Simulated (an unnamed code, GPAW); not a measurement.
# An In chain with two Pd atoms in line: relaxation, then transmission at several levels, part 3 of 4

Aim: the conductance of an In chain with two Pd atoms in line after relaxation, and whether geometry, basis or functional moves it most.

GPAW 26.7.0 and the unnamed code; unnamed-code plane waves; relaxation of the junction with the lead ends held; PAW set soft_1 (the session's first sound run).

So far, transmission at the Fermi level (one spin): step 3 (plane waves, PBE) 0.982. Also conductance of the perfect lead (G₀): step 3 3.00.

**4. Double-zeta polarised basis**

The script solves lead and junction separately, takes H and S in the orbital basis, and joins semi-infinite leads through their self-energies; the dzp basis is the working standard.

This step: GPAW LCAO, PAW setups; Landauer transmission from Green's functions with principal layers (ASE), zero bias (GPAW 26.7.0).

run.py

```python
import json
import numpy as np
from ase import Atoms
from ase.transport.calculators import TransportCalculator
from gpaw import GPAW, FermiDirac
from gpaw.lcao.tools import get_lcao_hamiltonian
from scipy.linalg import eigh

# The junction with lead layers at both ends, along the third cell vector
device = Atoms(
    ['In', 'In', 'In', 'In', 'In', 'In', 'Pd', 'Pd', 'In', 'In', 'In', 'In', 'In', 'In'],
    positions=[
        [4.50000, 4.50000, 1.47500],
        [4.50000, 4.50000, 4.42500],
        [4.50000, 4.50000, 7.37500],
        [4.50000, 4.50000, 10.32500],
        [5.12126, 4.30810, 13.45501],
        [4.76574, 4.12227, 17.03110],
        [5.23007, 3.55048, 19.43140],
        [4.09087, 4.96194, 21.29778],
        [4.45184, 4.51441, 23.73222],
        [4.93959, 3.75275, 26.97130],
        [4.50000, 4.50000, 29.99940],
        [4.50000, 4.50000, 32.94940],
        [4.50000, 4.50000, 35.89940],
        [4.50000, 4.50000, 38.84940]],
    cell=[[9.0, 0.0, 0.0], [0.0, 9.0, 0.0], [0.0, 0.0, 40.3244]],
    pbc=True)

# One principal layer of the lead: the first 3 atoms of the device
lead = Atoms(
    ['In', 'In', 'In'],
    positions=[
        [4.50000, 4.50000, 1.47500],
        [4.50000, 4.50000, 4.42500],
        [4.50000, 4.50000, 7.37500]],
    cell=[[9.0, 0.0, 0.0], [0.0, 9.0, 0.0], [0.0, 0.0, 8.85]],
    pbc=True)

settings = dict(mode='lcao', basis='dzp', xc='PBE', h=0.2,
                occupations=FermiDirac(0.1), maxiter=250,
                mixer=dict(beta=0.1, nmaxold=8, weight=100.0),
                convergence=dict(density=0.0001))
energies = np.arange(-2, 2 + 1e-9, 0.025)
eta = 0.0001
n1, n2 = 1, 1
# k and -k transmit alike, so half of the mesh across the current serves
mesh = [(i, j) for i in range(n1) for j in range(n2) if (i, j) <= (-i % n1, -j % n2)]
weights = np.array([1 if (i, j) == (-i % n1, -j % n2) else 2 for i, j in mesh]) / (n1 * n2)


def ground_state(atoms, size, txt):
    atoms.calc = GPAW(kpts={'size': size, 'gamma': True}, symmetry={'tolerance': 1e-3}, txt=txt, **settings)
    atoms.get_potential_energy()
    return atoms.calc.get_fermi_level()


def blocks(atoms, fermi, points, nz, cells):
    """H - E_F S and S between cell 0 and the cells above it, at each point across the current."""
    kz = np.arange(nz) / nz
    calc = atoms.calc.fixed_density(kpts=[(*k, z) for k in points for z in kz], symmetry='off', txt=None)
    H, S = get_lcao_hamiltonian(calc)
    H = (H - fermi * S).reshape(len(H), len(points), nz, *S.shape[1:])
    S = S.reshape(H.shape[1:])
    phases = [np.exp(-2j * np.pi * kz * R) / nz for R in cells]
    return [(np.einsum('skzij,z->ksij', H, p), np.einsum('kzij,z->kij', S, p)) for p in phases]


def pair(a, b):
    return np.block([[a, b], [b.T.conj(), a]])


def count_channels(h, s, cells, nk=240):
    """Half the number of times that the lead's bands cross each energy, unfolded to its shortest repeat."""
    b = len(h) // cells
    bands = []
    for k in (np.arange(nk + 1) + 0.5) / nk:
        hk, sk = h[:b, :b].copy(), s[:b, :b].copy()
        for R in range(1, cells):
            phase, block = np.exp(2j * np.pi * k * R), slice(R * b, (R + 1) * b)
            hk += h[:b, block] * phase + (h[:b, block] * phase).T.conj()
            sk += s[:b, block] * phase + (s[:b, block] * phase).T.conj()
        w, u = eigh(sk)
        x = u[:, w > 1e-5] / w[w > 1e-5]**0.5  # drop near-dependent combinations
        bands.append(np.r_[eigh(x.T.conj() @ hk @ x, eigvals_only=True), [1e9] * (w <= 1e-5).sum()])
    below = np.array(bands)[:, :, None] < energies
    return (below[1:] != below[:-1]).sum((0, 1)) / 2


fermi_lead = ground_state(lead, (1, 1, 13), 'lead.txt')
fermi_device = ground_state(device, (1, 1, 2), 'device.txt')
T, channels, eigen, tail, misfit, shifts = [], [], [], 0.0, 0.0, []
for first in range(0, len(mesh), 566):
    points = [(i / n1, j / n2) for i, j in mesh[first:first + 566]]
    (H0k, S0k), (H1k, S1k), (H2k, _) = blocks(lead, fermi_lead, points, 5, range(3))
    [(Hk, Sk)] = blocks(device, fermi_device, points, 2, [0])
    tail = max(tail, abs(H2k).max())
    for H0, S0, H1, S1, H, S in zip(H0k, S0k, H1k, S1k, Hk, Sk):
        n = len(S0)
        # Shift the lead onto the potential of the device's first layer
        shift = ((H[:, 0, 0] - H0[:, 0, 0]) / S0[0, 0]).real.mean()
        shifts.append(shift)
        misfit = max(misfit, abs(H[:, :n, :n] - H0 - shift * S0).max())
        Tk, Ck, Ek = [], [], []
        for s in range(len(H)):
            t = s % len(H0)  # a lead without moments serves both spins
            h1, s1 = pair(H0[t] + shift * S0, H1[t] + shift * S1), pair(S0, S1)
            leads = dict(h1=h1, s1=s1, energies=energies, eta=eta, eta1=eta, eta2=eta)
            calc = TransportCalculator(h=H[s], s=S, eigenchannels=3, **leads)
            Tk.append(calc.get_transmission())
            Ek.append(np.sort(calc.eigenchannels_ne, axis=0)[::-1])
            Ck.append(count_channels(h1, s1, 6))
        T.append(Tk)
        channels.append(Ck)
        eigen.append(Ek)
T, channels = np.array(T), np.array(channels)
mean, open_channels = np.einsum('kse,k->se', T, weights), np.einsum('kse,k->se', channels, weights)

print(f'basis functions: device {len(S)}, principal layer {n}')
print(f'Fermi level: lead {fermi_lead:.4f} eV, device {fermi_device:.4f} eV; lead shifted by {np.mean(shifts):.4f} eV')
print(f'largest coupling past the next layer {tail:.2e} eV, largest misfit of the first layer {misfit:.3f} eV')
print('  E-E_F (eV)   ' + 'T (one spin)  channels')
for e, t, c in zip(energies, mean.T, open_channels.T):
    print(f'{e:10.3f}  ', *[f'{x:11.4e}' for x in t], *[f'{x:9.4f}' for x in c])

kT = 8.617333e-5 * 300
fine = np.linspace(energies[0], energies[-1], 4001)
both = np.exp(np.interp(fine, energies, np.log(np.maximum(mean.sum(0) * 2 / len(mean), 1e-30))))
fermi = lambda mu: 1 / (1 + np.exp(np.clip((fine - mu) / kT, -200, 200)))
slope = fermi(0) * (1 - fermi(0)) / kT
G = np.trapezoid(both * slope, fine) / 2
seebeck = -np.trapezoid(both * slope * fine, fine) / (2 * G * 300) * 1e6
print(f'conductance at 300 K: {G:.5g} G0 a cell; thermopower {seebeck:.4g} uV/K')
bias = [0.1, 0.2, 0.5, 1.0, 1.5, 2.0]
current = [38.74 * np.trapezoid(both * (fermi(V / 2) - fermi(-V / 2)), fine) for V in bias]
for V, I in zip(bias, current):
    print(f'current from the zero-bias T(E) at {V} V: {I:.5g} uA')
zero = abs(energies).argmin()
json.dump(dict(energies=energies.tolist(), T=mean.tolist(), channels=open_channels.tolist(), G=G, seebeck=seebeck,
               bias=bias, current=current, tail=tail, misfit=misfit, shift=np.mean(shifts), n_device=len(S), n_lead=n,
               fermi=[fermi_lead, fermi_device], energy=device.get_potential_energy(),
               moments=device.get_magnetic_moments().tolist(), mesh=mesh, weights=weights.tolist(),
               T_k=T[:, :, zero].tolist(), eigen=np.array(eigen[0]).tolist()), open('result.json', 'w'))
```

Launch:

```bash
OMP_NUM_THREADS=1 OPENBLAS_NUM_THREADS=1 python run.py
```

The log of the run:

```text
basis functions: device 330, principal layer 69
Fermi level: lead -2.2014 eV, device -2.2007 eV; lead shifted by -0.0063 eV
largest coupling past the next layer 1.88e-06 eV, largest misfit of the first layer 0.046 eV
  E-E_F (eV)   T (one spin)  [channel counts left out]
    -2.000    8.1771e-01
    -1.975    1.3995e-04
    -1.950    6.3495e-08
    -1.925    1.1750e-08
    -1.900    4.2725e-09
    -1.875    2.1519e-09
    -1.850    1.3258e-09
    -1.825    9.4153e-10
    -1.800    7.4577e-10
    -1.775    6.4572e-10
    -1.750    6.0127e-10
    -1.725    6.4004e-10
    -1.700    6.6918e-10
    -1.675    7.7119e-10
    -1.650    9.5739e-10
    -1.625    1.2881e-09
[...]
1.825    1.3007e+00
     1.850    1.2430e+00
     1.875    1.2332e+00
     1.900    1.2032e+00
     1.925    1.1768e+00
     1.950    1.1534e+00
     1.975    1.1328e+00
     2.000    1.1146e+00
conductance at 300 K: 0.96235 G0 a cell; thermopower 1.9 uV/K
current from the zero-bias T(E) at 0.1 V: 7.4549 uA
current from the zero-bias T(E) at 0.2 V: 14.881 uA
current from the zero-bias T(E) at 0.5 V: 35.106 uA
current from the zero-bias T(E) at 1.0 V: 65.899 uA
current from the zero-bias T(E) at 1.5 V: 91.102 uA
current from the zero-bias T(E) at 2.0 V: 113.98 uA
```

This step gave:

| Property | Result |
| --- | --- |
| conductance | 0.9623 G₀ |
| largest coupling past the next principal layer | 1.88e-6 eV |
| largest misfit of the first principal layer | 0.04642 eV |
| shift that aligns the lead | -0.006328 eV |
| basis functions of the junction | 330 |
| basis functions of a principal layer | 69 |
| transmission at the Fermi level (one spin) | 0.9619 |

One spin. Table of transmission, zone mean by energy, zero at the Fermi level:

energy (eV), transmission, zone mean and a bar:
```
   -2.000       0.82 #############
   -1.800       0.00 
   -1.600       0.00 
   -1.400       0.00 
   -1.200       0.01 
   -1.000       0.04 #
   -0.900       0.75 ############
   -0.800       0.04 #
   -0.600       0.62 ##########
   -0.525       0.98 ################
   -0.400       0.72 ############
   -0.200       0.68 ###########
   -0.100       1.00 ################
    0.000       0.96 ################
    0.200       0.91 ###############
    0.400       0.85 ##############
    0.600       0.85 ##############
    0.800       0.91 ###############
    1.000       1.05 #################
    1.200       1.42 #######################
    1.400       1.80 ##############################
    1.450       1.82 ##############################
    1.600       1.68 ############################
    1.800       1.34 ######################
    2.000       1.11 ##################
```

Not self-consistent under bias; the bias window is split evenly. The current through one cell, from the zero-bias transmission by bias:

```tsv
bias (V)	current through one cell, from the zero-bias transmission (μA)
0.100	7.45
0.200	14.9
0.500	35.1
1.000	65.9
1.500	91.1
2.000	114
```

Table of transmission of the three most open eigenchannels by energy, zero at the Fermi level:

```tsv
energy (eV)	channel 1	channel 2	channel 3
-2.000	0.818	0	0
-1.900	4.3e-9	0	0
-1.800	7.5e-10	0	0
-1.700	6.7e-10	0	0
-1.600	1.9e-9	0	0
-1.500	6.7e-8	0	0
-1.400	6.4e-8	0	0
-1.300	3.1e-6	0	0
-1.200	0.0120	0	0
-1.100	0.00255	0	0
-1.000	0.0401	0	0
-0.900	0.747	0	0
-0.800	0.0402	0	0
-0.700	0.0310	0	0
-0.600	0.615	0	0
-0.500	0.945	0	0
-0.400	0.721	0	0
-0.300	0.625	0	0
-0.200	0.679	5.2e-12	0
-0.100	0.995	2.9e-4	4.7e-8
0.000	0.961	8.5e-4	9.9e-7
0.100	0.934	0.00156	1.2e-5
0.200	0.905	0.00278	6.5e-5
0.300	0.874	0.00502	2.7e-4
0.400	0.844	0.00912	9.8e-4
0.500	0.828	0.0153	0.00305
0.600	0.821	0.0240	0.00823
0.700	0.819	0.0354	0.0190
0.800	0.817	0.0509	0.0376
0.900	0.819	0.0744	0.0652
1.000	0.833	0.114	0.101
1.100	0.871	0.184	0.144
1.200	0.927	0.305	0.185
1.300	0.968	0.479	0.208
1.400	0.968	0.634	0.202
1.500	0.955	0.673	0.167
1.600	0.964	0.597	0.123
1.700	0.981	0.452	0.0850
1.800	0.994	0.287	0.0590
1.900	0.997	0.164	0.0420
2.000	0.993	0.0907	0.0313
```

At the Fermi level T is 0.962 against 0.982 in plane waves. Couplings past the next layer reach 1.9e-6 eV, small enough to drop; the matrix elements of the cell's first layer differ from the bulk lead's by up to 0.046 eV. That layer keeps its own values in the calculation, and only beyond it is the lead taken as perfect. The Fermi levels of lead and junction count from different zeros of potential, one for each periodic cell; with both set to zero, the small remaining shift is what aligns them. By hand: G = 0.9623 × 77.48 μS = 74.6 μS, a resistance of 13.4 kΩ; at 0.1 V a linear junction would pass 7.46 μA, and the integral over the bias window gives 7.45 μA.

**5. GPAW, szp: basis = "szp(dzp)"**

One radial function a shell plus polarisation makes the matrices smaller; the question is what that costs.

run.py: that of step 4 with these lines changed.

```diff
@@ -39,3 +39,3 @@
 
-settings = dict(mode='lcao', basis='dzp', xc='PBE', h=0.2,
+settings = dict(mode='lcao', basis='szp(dzp)', xc='PBE', h=0.2,
                 occupations=FermiDirac(0.1), maxiter=250,
```

The log of the run:

```text
basis functions: device 198, principal layer 42
Fermi level: lead -2.3506 eV, device -2.3197 eV; lead shifted by -0.0055 eV
largest coupling past the next layer 1.86e-06 eV, largest misfit of the first layer 0.050 eV
  E-E_F (eV)   T (one spin)  channels
    -2.000    1.6760e-09    0.0000
    -1.975    8.9807e-10    0.0000
    -1.950    5.6430e-10    0.0000
[...]
1.975    1.0852e+00    3.0000
     2.000    1.0713e+00    3.0000
conductance at 300 K: 0.94218 G0 a cell; thermopower 2.306 uV/K
current from the zero-bias T(E) at 0.1 V: 7.3027 uA
current from the zero-bias T(E) at 0.2 V: 14.606 uA
current from the zero-bias T(E) at 0.5 V: 35.154 uA
current from the zero-bias T(E) at 1.0 V: 67.925 uA
current from the zero-bias T(E) at 1.5 V: 91.089 uA
current from the zero-bias T(E) at 2.0 V: 110.71 uA
```

This step gave:

- conductance: 0.9422 G₀
- largest coupling past the next principal layer: 1.86e-6 eV
- largest misfit of the first principal layer: 0.05020 eV
- shift that aligns the lead: -0.005516 eV
- basis functions of the junction: 198
- basis functions of a principal layer: 42
- transmission at the Fermi level (one spin): 0.9406

The conductance, 0.942 G₀, lies 2.1 % below that of the dzp run.

**6. Minimal basis**

The minimal basis is the cheapest rung: no second zeta and no polarisation.

run.py: that of step 5 with these lines changed.

```diff
@@ -39,3 +39,3 @@
 
-settings = dict(mode='lcao', basis='szp(dzp)', xc='PBE', h=0.2,
+settings = dict(mode='lcao', basis='sz(dzp)', xc='PBE', h=0.2,
                 occupations=FermiDirac(0.1), maxiter=250,
```

The log of the run:

```text
basis functions: device 132, principal layer 27
Fermi level: lead -2.2681 eV, device -2.2388 eV; lead shifted by -0.0107 eV
largest coupling past the next layer 1.93e-06 eV, largest misfit of the first layer 0.054 eV
  E-E_F (eV)   T (one spin)  channels
    -2.000    1.3351e-01    1.0000
    -1.975    8.4890e-02    1.0000
    -1.950    5.5946e-02    1.0000
[...]
1.975    1.1082e+00    3.0000
     2.000    1.0926e+00    3.0000
conductance at 300 K: 0.93479 G0 a cell; thermopower 2.6 uV/K
current from the zero-bias T(E) at 0.1 V: 7.2461 uA
current from the zero-bias T(E) at 0.2 V: 14.502 uA
current from the zero-bias T(E) at 0.5 V: 35.092 uA
current from the zero-bias T(E) at 1.0 V: 67.208 uA
current from the zero-bias T(E) at 1.5 V: 91.113 uA
current from the zero-bias T(E) at 2.0 V: 112.26 uA
```

This step gave:

- conductance: 0.9348 G₀
- largest coupling past the next principal layer: 1.93e-6 eV
- largest misfit of the first principal layer: 0.05351 eV
- shift that aligns the lead: -0.01075 eV
- basis functions of the junction: 132
- basis functions of a principal layer: 27
- transmission at the Fermi level (one spin): 0.9332

One spin. Table of transmission, zone mean by energy, zero at the Fermi level:

```tsv
energy (eV)	transmission, zone mean
-2.000	0.134
-1.800	5.1e-9
-1.600	4.1e-9
-1.400	2.8e-7
-1.200	3.8e-4
-1.000	0.768
-0.800	4.3e-4
-0.650	0.340
-0.600	0.489
-0.500	0.981
-0.400	0.847
-0.200	0.844
-0.150	0.995
0.000	0.933
0.200	0.873
0.400	0.819
0.600	0.833
0.800	0.910
1.000	1.06
1.200	1.38
1.400	1.69
1.450	1.71
1.600	1.59
1.800	1.29
2.000	1.09
```

The conductance, 0.935 G₀, lies 2.9 % below that of the dzp run.

**7. RPBE in the dzp basis: xc = "RPBE"**

Back in the dzp basis, the functional changes from PBE to RPBE, to set the spread between functionals beside that between bases.

run.py: that of step 6 with these lines changed.

```diff
@@ -39,3 +39,3 @@
 
-settings = dict(mode='lcao', basis='sz(dzp)', xc='PBE', h=0.2,
+settings = dict(mode='lcao', basis='dzp', xc='RPBE', h=0.2,
                 occupations=FermiDirac(0.1), maxiter=250,
```

The log of the run:

```text
basis functions: device 330, principal layer 69
Fermi level: lead -2.0811 eV, device -2.0787 eV; lead shifted by -0.0065 eV
largest coupling past the next layer 1.88e-06 eV, largest misfit of the first layer 0.047 eV
  E-E_F (eV)   T (one spin)  [channel counts left out]
    -2.000    6.6882e-01
    -1.975    1.4428e-01
    -1.950    1.8345e-02
[...]
1.975    1.1324e+00
     2.000    1.1148e+00
conductance at 300 K: 0.95517 G0 a cell; thermopower 2.207 uV/K
current from the zero-bias T(E) at 0.1 V: 7.4004 uA
current from the zero-bias T(E) at 0.2 V: 14.778 uA
current from the zero-bias T(E) at 0.5 V: 34.905 uA
current from the zero-bias T(E) at 1.0 V: 65.932 uA
current from the zero-bias T(E) at 1.5 V: 91.337 uA
current from the zero-bias T(E) at 2.0 V: 114.56 uA
```

This step gave:

| Property | Result |
| --- | --- |
| conductance | 0.9552 G₀ |
| largest coupling past the next principal layer | 1.88e-6 eV |
| largest misfit of the first principal layer | 0.04689 eV |
| shift that aligns the lead | -0.006519 eV |
| basis functions of the junction | 330 |
| basis functions of a principal layer | 69 |
| transmission at the Fermi level (one spin) | 0.9543 |

One spin. Table of transmission, zone mean by energy, zero at the Fermi level:

energy (eV), transmission, zone mean and a bar:
```
   -2.000       0.67 ###########
   -1.900       0.00 
   -1.800       0.00 
   -1.700       0.00 
   -1.600       0.00 
   -1.500       0.00 
   -1.400       0.00 
   -1.300       0.00 
   -1.200       0.01 
   -1.100       0.00 
   -1.000       0.09 #
   -0.925       0.80 #############
   -0.900       0.47 ########
   -0.800       0.02 
   -0.700       0.04 #
   -0.600       0.60 ##########
   -0.525       0.98 ################
   -0.500       0.97 ################
   -0.400       0.75 ############
   -0.300       0.64 ###########
   -0.200       0.68 ###########
   -0.125       0.99 ################
   -0.100       0.99 ################
    0.000       0.95 ################
    0.100       0.93 ###############
    0.200       0.90 ###############
    0.300       0.87 ##############
    0.400       0.85 ##############
    0.500       0.84 ##############
    0.600       0.85 ##############
    0.700       0.88 ###############
    0.800       0.92 ###############
    0.900       0.98 ################
    1.000       1.07 ##################
    1.100       1.23 ####################
    1.200       1.45 ########################
    1.300       1.68 ############################
    1.400       1.81 ##############################
    1.425       1.82 ##############################
    1.500       1.79 ##############################
    1.600       1.67 ############################
    1.700       1.51 #########################
    1.800       1.33 ######################
    1.900       1.20 ####################
    2.000       1.11 ##################
```

The conductance, 0.955 G₀, lies 0.7 % below that of the dzp run.

(Continued in part 4 of 4.)

[Logs are printed without paths, hosts, clocks, repeated set-up lines and the standing remarks that a program may print on its own settings, such as how far it seeks lower states.]

[Hosts, paths, dates, database ids (printed as entryN), source tags and the programs' standing remarks are cut or masked in the printed files.]
